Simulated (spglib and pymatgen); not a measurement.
**CrFe₃As₄ in Pm**

Space group Pm (No. 6); a = 5.3838 Å, b = 3.4543 Å, c = 6.0376 Å, α = 90.00°, β = 90.08°, γ = 90.00°

```
atom  site  symmetry       x       y       z
----  ----  --------  ------  ------  ------
Cr      1a         m  0.4970  0.0000  0.7021
Fe      1a         m  0.0035  0.0000  0.7925
Fe      1b         m  0.5027  0.5000  0.3062
Fe      1b         m  0.0034  0.5000  0.2023
As      1a         m  0.2921  0.0000  0.0871
As      1a         m  0.8061  0.0000  0.4111
As      1b         m  0.7074  0.5000  0.9235
As      1b         m  0.1877  0.5000  0.5752
```

Question: Describe the stacking of atomic layers parallel to (110) and the surface mesh of an ideal cut.

Answer: Surface mesh 6.038 Å × 6.397 Å, angle 90.1°, area 38.62 Å². The stacking repeats (up to a lateral shift) every 2.907 Å. Layers (atoms within 0.1 Å grouped), per mesh:

| layer | height (Å) | atoms | gap to next (Å) |
|---|---|---|---|
| 1 | 0.01 | Cr Fe | 0.55 |
| 2 | 0.55 | As | 0.34 |
| 3 | 0.90 | As | 0.57 |
| 4 | 1.47 | Fe2 | 0.59 |
| 5 | 2.07 | As | 0.25 |
| 6 | 2.31 | As | 0.61 |

Coordinates from mp-1226290 of the Materials Project (computed, not measured). Worked out with spglib and pymatgen to 0.01 Å.
